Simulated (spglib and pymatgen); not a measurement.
Total pair distribution g(r) of the ideal crystal, all pairs weighted alike, broadened by a Gaussian of σ = 0.08 Å:

(r (Å), g(r)): (1.6, 0.00); (1.7, 0.01); (1.8, 0.24); (1.9, 1.34); (2.0, 1.94); (2.1, 0.67); (2.2, 0.05); (2.3, 0.06); (2.4, 0.53); (2.5, 1.41); (2.6, 1.22); (2.7, 1.93); (2.8, 3.17); (2.9, 2.05); (3.0, 1.43); (3.1, 1.28); (3.2, 1.17); (3.3, 0.98); (3.4, 0.79); (3.5, 0.58); (3.6, 0.32); (3.7, 0.11); (3.8, 0.51); (3.9, 1.63); (4.0, 1.11); (4.1, 0.17); (4.2, 0.15); (4.3, 0.74); (4.4, 1.22); (4.5, 0.88); (4.6, 1.32); (4.7, 1.81); (4.8, 1.83); (4.9, 1.72); (5.0, 1.39); (5.1, 0.84); (5.2, 0.89); (5.3, 0.82); (5.4, 0.40); (5.5, 0.62); (5.6, 0.64); (5.7, 0.18); (5.8, 0.30); (5.9, 0.72); (6.0, 1.02)

Problem. Pick the candidate that matches the pair distribution.
A. Sr2FeO3F, P4/nmm, origin choice 1 (No. 129), a = b = 3.9298 Å, c = 13.2411 Å, α = β = γ = 90.00°
B. Sr4FeRuO8, Cmmm (No. 65), a = 5.5980 Å, b = 12.6791 Å, c = 5.5975 Å, α = β = γ = 90.00°
C. Sr2FeRuO6, Fm-3m (No. 225), a = b = c = 7.9426 Å, α = β = γ = 90.00°
D. Sr2FeIrO6, P-1 (No. 2), a = 5.5553 Å, b = 5.5581 Å, c = 5.5607 Å, α = 60.13°, β = 60.50°, γ = 60.29°

Solution. A, Sr2FeO3F, P4/nmm, origin choice 1 (No. 129), a = b = 3.9298 Å, c = 13.2411 Å, α = β = γ = 90.00°

Other candidates: Sr2FeIrO6, DFT-relaxed, Materials Project mp-1208946; Sr4FeRuO8, DFT-relaxed, Materials Project mp-1218399; Sr2FeRuO6, DFT-relaxed, Materials Project mp-1218831.

Coordinates from mp-19293 of the Materials Project (computed, not measured). By spglib and pymatgen, symprec 0.01 Å.
